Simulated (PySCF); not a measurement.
Gas-phase reaction: 2 Ga(CH3)3 → 2 GaH3 + 2 CH + C4H10 (isobutane)

Computed with PySCF and rigid-rotor harmonic-oscillator thermochemistry at 1 bar. † marks an energy on the PBE0/def2-TZVP geometry and frequencies. Open shells (unrestricted): CH (multiplicity 2, electronic degeneracy 4); the rest are closed-shell singlets. Spin-orbit splitting is ignored; it lowers the true energy and changes the entropy of CH. B3LYP is the form with VWN-RPA correlation. Ga: all electrons, no relativistic terms. Methyl groups turn as free rotors in Ga(CH3)3. GaH3: computed as isolated molecules; such fragments, hydroxides, amides, oligomers or adducts are transient or little studied in the gas. The harmonic model lacks anharmonicity and excited electronic states, which grow with temperature; levels with a mode under 35 cm⁻¹ are left out. Internal rotation in C4H10 (isobutane) is treated as a harmonic vibration of one conformer, which makes the entropy rough. Warning, spin contamination: CH (B3LYP/def2-TZVP†, BLYP/def2-TZVP†, PBE/def2-TZVP†, PBE0/def2-SVP†, r2SCAN/def2-TZVP†, LDA/def2-TZVP†).

ΔH° and ΔS° at 298 K: B3LYP/def2-TZVP† 1329 kJ, 383 J/K; BLYP/def2-TZVP† 1319 kJ, 383 J/K; PBE/def2-TZVP† 1423 kJ, 383 J/K; PBE0/def2-SVP† 1405 kJ, 383 J/K; r2SCAN/def2-TZVP† 1396 kJ, 383 J/K; LDA/def2-TZVP† 1598 kJ, 383 J/K.

Q: With the heat capacities included, give log10 K (1 bar) at 600, 800, 1600, 1800, 2500 K from B3LYP/def2-TZVP†, BLYP/def2-TZVP†, PBE/def2-TZVP†, PBE0/def2-SVP†, r2SCAN/def2-TZVP†, LDA/def2-TZVP†.

A: 
| T (K) | B3LYP/def2-TZVP† | BLYP/def2-TZVP† | PBE/def2-TZVP† | PBE0/def2-SVP† | r2SCAN/def2-TZVP† | LDA/def2-TZVP† |
|---|---|---|---|---|---|---|
| 600 | -95.6 | -94.7 | -103.8 | -102.2 | -101.4 | -119.0 |
| 800 | -66.6 | -65.9 | -72.7 | -71.6 | -71.0 | -84.1 |
| 1600 | -23.0 | -22.7 | -26.1 | -25.5 | -25.2 | -31.8 |
| 1800 | -18.2 | -17.8 | -20.9 | -20.4 | -20.1 | -26.0 |
| 2500 | -7.3 | -7.1 | -9.3 | -8.9 | -8.7 | -12.9 |
